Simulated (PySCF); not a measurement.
Gas-phase reaction: MoO₂Cl₂ + 2 MoF₆ + 3 O ⇌ 3 MoOF₄ + 2 ClO

Computed with PySCF and rigid-rotor harmonic-oscillator thermochemistry at 1 bar. † marks an energy on the PBE0/def2-TZVP geometry and frequencies; other levels use their own. Open shells (unrestricted): O (multiplicity 3), ClO (multiplicity 2); the rest are closed-shell singlets. Spin-orbit splitting is ignored; it lowers the true energy and changes the entropy of O, ClO. Mo: scalar-relativistic def2 core potential, no spin-orbit coupling.

ωB97X-V/def2-TZVP† gives ΔH°(298 K) = -725 kJ.

Problem. What do PBE0/def2-TZVP, PBE/def2-TZVP†, r2SCAN/def2-TZVP† give?

Solution. PBE0/def2-TZVP: -702 kJ; PBE/def2-TZVP†: -810 kJ; r2SCAN/def2-TZVP†: -698 kJ. For scale, ΔH°(298 K) is -725 kJ at this level, -713 kJ at ωB97M-V/def2-TZVP†, and runs from -1366 to -641 kJ over the 13 levels computed.
